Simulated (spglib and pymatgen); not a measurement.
Film: NiP2W, P6₃/mmc (No. 194), a = b = 3.3328 Å, c = 11.1756 Å, α = β = 90.00°, γ = 120.00°.

Substrate: Pt, Fm-3m (No. 225), a = b = c = 3.9432 Å, α = β = γ = 90.00°; face (001).

**Question.** Find a small coincidence cell for low-index faces of NiP2W on Pt (001), and its misfit.

**Answer.** One answer among several that fit: lattice matching after Zur and McGill, cells up to 250 Å², about 3 % in length and 1 % in angle, strain as put on the film; geometry alone, chemistry at the interface ignored.

```csv
film face,film meshes,substrate meshes,area (Å²),side 1 (Å),side 2 (Å),angle (°),strain 1 (%),strain 2 (%)
(001),18,22,171.0,8.82,19.72,79.7,-0.0,-1.4
(100),5,23,178.8,11.50,16.26,73.1,-1.4,-2.4
(110),2,17,132.2,11.50,11.50,90.0,+2.9,-0.4
(101),none,–,–,–,–,–,–,–
```

Pt: Coordinates from mp-126 of the Materials Project (computed, not measured).

Structure: Materials Project mp-1086669, relaxed with DFT. Analysis: spglib and pymatgen, 0.01 Å.
